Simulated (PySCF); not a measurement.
C₂H₄F, SMILES [CH2]CF, multiplicity 2. Coordinates come from a PBE-D3(BJ)/def2-TZVP optimisation. The isomer is the one that the SMILES or the coordinates give; other isomers of the formula were not compared.

Computed equilibrium geometry at PBE-D3(BJ)/def2-TZVP (PySCF confirms it by a frequency run) as a Z-matrix:
```
C
H 1 1.1036
H 1 1.1103 2 107.63
F 1 1.4104 2 107.81 3 113.91
C 1 1.4721 2 111.93 3 -123.63
H 5 1.0888 1 120.71 2 28.05
H 5 1.0893 6 119.25 1 -173.71
```
Charge 0, spin multiplicity 2.
